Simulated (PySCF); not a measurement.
Gas-phase reaction: 3 Br2 + 2 BH ⇌ 2 BBr3 + H2

Method: PySCF energies plus ideal-gas RRHO corrections (1 bar). † marks an energy on the PBE0/def2-TZVP geometry and frequencies; other levels use their own. MP2 freezes the core. 6-31G* has spherical d functions here. All species are closed-shell singlets. Br: all electrons, no relativistic terms. MP2 isn't extrapolated to the basis-set limit.

```tsv
level	ΔH°(298 K), kJ
HF/6-31G*	…
HF/def2-TZVP†	-1287
MP2/def2-SVP†	-1565
PBE0/def2-QZVP†	…
r2SCAN/def2-TZVP†	-1500
```

Task: Some entries are withheld; supply them.

Result: 
- HF/6-31G*, ΔH°(298 K), kJ: -1330
- PBE0/def2-QZVP†, ΔH°(298 K), kJ: -1439
